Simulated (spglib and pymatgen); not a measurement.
Ti3WC4: one structure

```yaml
crystal:
  lattice:
    - [1.53461, 0.88600, 10.05782]
    - [-1.53461, 0.88600, 10.05782]
    - [0.00000, -1.77201, 10.05782]
  atoms:
    - { symbol: Ti, position: [0.75060, 0.75060, 0.75060] }
    - { symbol: Ti, position: [0.24940, 0.24940, 0.24940] }
    - { symbol: Ti, position: [0.50000, 0.50000, 0.50000] }
    - { symbol: W, position: [0.00000, 0.00000, 0.00000] }
    - { symbol: C, position: [0.87488, 0.87488, 0.87488] }
    - { symbol: C, position: [0.12512, 0.12512, 0.12512] }
    - { symbol: C, position: [0.62482, 0.62482, 0.62482] }
    - { symbol: C, position: [0.37518, 0.37518, 0.37518] }
```

Question: Give it as an XYZ file.

Answer: 
```xyz
8
Lattice="1.5346 0.8860 10.0578 -1.5346 0.8860 10.0578 0.0000 -1.7720 10.0578" Properties=species:S:1:pos:R:3 pbc="T T T"
Ti     0.0000     0.0000    22.6481
Ti     0.0000     0.0000     7.5254
Ti     0.0000     0.0000    15.0867
W      1.5346     0.8860    10.0578
C      0.0000     0.0000    26.3981
C      0.0000     0.0000     3.7754
C      0.0000     0.0000    18.8531
C      0.0000     0.0000    11.3204
```

The structure is the DFT-relaxed one (GGA, GGA+U or r2SCAN) of Materials Project entry mp-1217115. Worked out with spglib and pymatgen to 0.01 Å.
